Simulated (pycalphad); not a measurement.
# Phase fractions of Li-28.82Al (wt.%)

All values are pycalphad results on the COST 507 light-alloy database (1999) (1 atm), not direct measurements. The data set is of 1999 and partly superseded. Phase fractions are per mole of atoms.

```csv
T (K),liquid,AL4LI9,bcc
600,0.946,0.054,-
580,0.890,0.110,-
560,0.845,0.155,-
540,0.809,0.191,-
520,0.780,0.220,-
500,0.757,0.243,-
480,0.739,0.261,-
460,0.726,0.274,-
440,-,0.305,0.695
420,-,0.305,0.695
400,-,0.306,0.694
380,-,0.306,0.694
360,-,0.306,0.694
340,-,0.306,0.694
320,-,0.306,0.694
300,-,0.306,0.694
```

Database names, with the compositions (at.%) that they take in these runs: AL4LI9: Li 69 Al 31.
